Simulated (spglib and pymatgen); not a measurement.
Total pair distribution g(r) of the ideal crystal, all pairs weighted alike, broadened by a Gaussian of σ = 0.08 Å:

(r (Å), g(r)): (2.3, 0.00); (2.4, 0.13); (2.5, 1.22); (2.6, 3.05); (2.7, 3.26); (2.8, 3.00); (2.9, 1.77); (3.0, 0.39); (3.1, 0.02); (3.2, 0.00); (3.3, 0.00); (3.4, 0.07); (3.5, 0.34); (3.6, 0.93); (3.7, 2.00); (3.8, 2.06); (3.9, 2.41); (4.0, 2.26); (4.1, 1.12); (4.2, 0.44); (4.3, 0.28); (4.4, 0.39); (4.5, 0.52); (4.6, 0.89); (4.7, 0.96); (4.8, 0.79); (4.9, 1.22); (5.0, 1.77); (5.1, 1.25); (5.2, 0.42); (5.3, 0.75); (5.4, 1.74); (5.5, 1.23); (5.6, 0.55); (5.7, 0.30); (5.8, 0.24); (5.9, 0.33); (6.0, 0.73)

**Question.** Which structure gives this pair distribution?
(A) Tm3Al2, P4₂/mnm (No. 136), a = b = 8.0745 Å, c = 7.5012 Å, α = β = γ = 90.00°
(B) PbS, R3m, hexagonal axes (No. 160), a = b = 4.2253 Å, c = 10.3558 Å, α = β = 90.00°, γ = 120.00°
(C) Tm2S3, P6₃cm (No. 185), a = b = 6.8101 Å, c = 18.5558 Å, α = β = 90.00°, γ = 120.00°
(D) HgS, P6₃mc (No. 186), a = b = 4.1964 Å, c = 6.8703 Å, α = β = 90.00°, γ = 120.00°

**Answer.** C, Tm2S3, P6₃cm (No. 185), a = b = 6.8101 Å, c = 18.5558 Å, α = β = 90.00°, γ = 120.00°

Other candidates: HgS, DFT-relaxed, Materials Project mp-973676; PbS, DFT-relaxed, Materials Project mp-1057015; Tm3Al2, DFT-relaxed, Materials Project mp-982635.

Coordinates from mp-1193566 of the Materials Project (computed, not measured). Worked out with spglib and pymatgen to 0.01 Å.
